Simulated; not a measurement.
Space group I4/mmm (No. 139); a = b = 3.1982 Å, c = 8.3967 Å, α = β = γ = 90.00°

```csv
atom,site,symmetry,x,y,z
Ti,2a,4/mmm,0.0000,0.0000,0.0000
Si,4e,4mm,0.0000,0.0000,0.3268
```

Question: Do the factor-group analysis of the Γ-point phonons.

Answer: Point group 4/mmm, 3 atoms in the primitive cell, 9 modes. Γ = A1g + Eg + 2A2u + 2Eu. Acoustic: A2u + Eu. IR active: A2u + Eu. Raman active: A1g + Eg. Silent: none. (Labels as in phonopy's character tables, standard setting.)

Cell and atoms are relaxed ones (PBE, not spin-polarised, no dispersion term). The cell is a decorated prototype, which may or may not be a known phase. (spglib and pymatgen; tolerance 0.01 Å.)
